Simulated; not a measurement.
Someone proposes this structure and relaxes it. C4B, start arrangement: planar ring, atoms in the order C-B-C-C-C.

```xyz
5

C      1.3859     0.0000     0.0000
B      0.4283     1.3181     0.0000
C     -1.1212     0.8146     0.0000
C     -1.1212    -0.8146     0.0000
C      0.4283    -1.3181     0.0000
```
Charge 0, spin multiplicity 2.

Level of theory: PBE0-D3(BJ)/def2-TZVP, unrestricted as run.

After 19 energy evaluations the energy has fallen by 555.2 kJ/mol and the atoms rearrange to a network that is planar, 6 bonds (1 B with 4 neighbours, 4 C with 2 neighbours). Against the start: No longer counted as bonds: C4–C5 (1.63 → 2.64 Å). Newly counted as bonds: B2–C4 (2.64 → 1.75 Å), B2–C5 (2.64 → 1.75 Å). The end point (C2v): minimum.

Final geometry:
Bonds (Å): C1–B2 1.458, C1–C5 1.264, B2–C3 1.458, B2–C4 1.754, B2–C5 1.754, C3–C4 1.264; angles (°): B2–C1–C5 79.9, C1–B2–C3 172.0, C1–B2–C4 142.8, C1–B2–C5 45.2, C3–B2–C4 45.2, C3–B2–C5 142.8, C4–B2–C5 97.6, B2–C3–C4 79.9, B2–C4–C3 54.9, C1–C5–B2 54.9.

Another start of this set ends 94.3 kJ/mol lower at this level (a linear chain B–C–C–C–C; C∞v). At the end point <S²> = 0.76. The multiplicity was held at 2; other spin states were not compared, and one may lie lower. Bonds are judged by distance (1.2 times the sum of covalent radii, 1.32 for bridging hydrogen, 1.5 where pieces are held stiffly; atoms across a flat four-ring of two O, N, S or halogen bridges, and doubly bridged s-block atoms, are not joined).
